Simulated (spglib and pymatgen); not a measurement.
Space group Pmc2₁ (No. 26); a = 4.025 Å, b = 5.967 Å, c = 8.335 Å, α = β = γ = 90.00°

```tsv
atom	site	symmetry	x	y	z
Ce	2a	m..	0.0000	0.3679	0.1820
Ce	2b	m..	0.5000	0.1348	0.8193
Si	2b	m..	0.5000	0.3756	0.4655
Ge	2a	m..	0.0000	0.1269	0.5332
```

### Question
Decompose the zone-centre vibrations into irreducible representations and say which are IR or Raman active.

### Answer
Point group mm2, 8 atoms in the primitive cell, 24 modes. Γ = 8A1 + 4A2 + 4B1 + 8B2. Acoustic: A1 + B1 + B2. IR active: 7A1 + 3B1 + 7B2. Raman active: 7A1 + 4A2 + 3B1 + 7B2. Silent: none. (Labels as in phonopy's character tables, standard setting.)

Structure: Materials Project mp-1226899, relaxed with DFT. Worked out with spglib and pymatgen to 0.01 Å.
